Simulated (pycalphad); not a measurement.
An equivalent pycalphad script:

```python
from pycalphad import Database, equilibrium, calculate, variables as v
import numpy as np
db = Database('COST507.tdb')
comps = ['TA', 'TI', 'VA']
phases = ['BCC_A2', 'HCP_A3', 'LIQUID']
eq = equilibrium(db, comps, phases, {v.X('TI'): 0.0042, v.T: np.arange(3500, 499, -100), v.P: 101325, v.N: 1}, output=['HM', 'SM'])
```

All values are pycalphad results on the COST 507 light-alloy database (1999) (1 atm), not direct measurements. These are 1990s assessments: newer ones move some temperatures and phases. Phase fractions are per mole of atoms. Kinetics are ignored, which matters at the lower temperatures.

Results at three of the temperatures:

```
T = 3100.00 K, P = 101325 Pa, N = 1 mol of atoms
G = -251607 J/mol, H = 86755 J/mol, S = 109.15 J/(mol K)  (SER reference)
chemical potentials (J/mol): Ta -251110, Ti -369322
phase             fraction      x(Ta)      x(Ti)
BCC_A2              1.0000     0.9958     0.0042
```

```
T = 2700.00 K, P = 101325 Pa, N = 1 mol of atoms
G = -209007 J/mol, H = 71407 J/mol, S = 103.86 J/(mol K)  (SER reference)
chemical potentials (J/mol): Ta -208589, Ti -307954
phase             fraction      x(Ta)      x(Ti)
BCC_A2              1.0000     0.9958     0.0042
```

```
T = 1500.00 K, P = 101325 Pa, N = 1 mol of atoms
G = -94788 J/mol, H = 33171 J/mol, S = 85.31 J/(mol K)  (SER reference)
chemical potentials (J/mol): Ta -94593, Ti -140998
phase             fraction      x(Ta)      x(Ti)
BCC_A2              1.0000     0.9958     0.0042
```

Changes of the phase set, refined by bisection:

```tsv
T (°C)	phases above	phases below
3010.4	liquid	bcc + liquid
2999.8	bcc + liquid	bcc
```

BCC_A2 is bcc.
